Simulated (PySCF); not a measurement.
Gas-phase reaction: 2 SeF6 + H2Se → 3 SeF4 + 2 H

Method: PySCF energies (xtb for GFN2) plus ideal-gas RRHO corrections (1 bar). † marks an energy on the PBE0/def2-TZVP geometry and frequencies; other levels use their own. 6-31G* has spherical d functions here. Open shells (unrestricted): H (multiplicity 2); the rest are closed-shell singlets. GFN2 has no spin-polarisation term. Se: all electrons, no relativistic terms. Warning, point group unlike the PBE0 one: SeF4 (GFN2-xTB).

GFN2-xTB gives ΔH°(298 K) = 323 kJ.

Task: What do ωB97M-V/def2-TZVP†, PBE0/def2-SVP†, HF/6-31G* give?

Result: ωB97M-V/def2-TZVP†: 366 kJ; PBE0/def2-SVP†: 408 kJ; HF/6-31G*: 325 kJ. For scale, ΔH°(298 K) is 323 kJ at this level, 366 kJ at ωB97M-V/def2-TZVP†, and runs from 201 to 460 kJ over the 19 levels computed († marks an energy on the PBE0/def2-TZVP geometry).
